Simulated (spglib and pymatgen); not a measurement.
An unreduced description of a crystal follows.

```
CELL_PARAMETERS angstrom
     -2.13912     3.70506     0.00000
     -2.13912     3.70506     7.07800
      4.27824     0.00000     0.00000
ATOMIC_POSITIONS crystal
  Al 0.69747 0.28074 0.91977
  Al 0.75934 0.55220 0.58644
  Ge 0.33482 0.64339 0.91977
  Ge 0.12199 0.18955 0.58644
  La 0.72841 0.91647 0.25311
```

### Question
Find the space group, the conventional cell and the occupied Wyckoff positions.

### Answer
Trigonal, point group -3m, Pearson symbol hP5; the primitive cell holds 5 atoms. Sites, in one of the equivalent choices of origin:

Space group P-3m1 (No. 164); a = b = 4.2782 Å, c = 7.0780 Å, α = β = 90.00°, γ = 120.00°

```json
[
 {"atom": "La", "site": "1a", "symmetry": "-3m.", "x": "0.0000", "y": "0.0000", "z": "0.0000"},
 {"atom": "Al", "site": "2d", "symmetry": "3m.", "x": "0.6667", "y": "0.3333", "z": "0.3643"},
 {"atom": "Ge", "site": "2d", "symmetry": "3m.", "x": "0.3333", "y": "0.6667", "z": "0.2731"}
]
```

The structure is the DFT-relaxed one (GGA, GGA+U or r2SCAN) of Materials Project entry mp-10580. (spglib and pymatgen; tolerance 0.01 Å.)
